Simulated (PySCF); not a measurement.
Gas-phase reaction: SiF4 + 2 H2 → SiH4 + 2 F2

Energies from PySCF, thermal terms from the rigid-rotor harmonic-oscillator model, ideal gas at 1 bar. The comparison is the NASA 1993 polynomial table, which mixes measured and estimated data. † marks an energy on the PBE0/def2-TZVP geometry and frequencies; other levels use their own. MP2 and CCSD(T) freeze the core. All species are closed-shell singlets. B3LYP is the form with VWN-RPA correlation. MP2 isn't extrapolated to the basis-set limit; its ΔH°(298 K) is 1582.5 kJ in def2-SVP and 1696.1 kJ in def2-TZVPP. CCSD(T) isn't extrapolated to the basis-set limit; its ΔH°(298 K) is 1498.4 kJ in def2-SVP and 1615.3 kJ in def2-TZVPP. The harmonic model lacks anharmonicity and excited electronic states, which grow with temperature; levels with a mode under 35 cm⁻¹ are left out.

| level | ΔH°(298 K), kJ | minus table | ΔG°(1200 K), kJ |
|---|---|---|---|
| table | 1649.3 | - | 1584.8 |
| B3LYP/def2-TZVP† | 1584.0 | -65.3 | 1523.7 |
| CCSD(T)/def2-TZVPP† | 1615.3 | -34.0 | 1555.0 |
| HF/def2-TZVP† | 1712.1 | 62.8 | 1651.9 |
| MP2/def2-SVP† | 1582.5 | -66.8 | 1522.3 |
| PBE/def2-SVP | 1431.0 | -218.3 | 1373.1 |
| PBE0/def2-SVP† | 1485.1 | -164.2 | 1424.8 |
| PBE0/def2-TZVP | 1579.1 | -70.2 | 1518.8 |
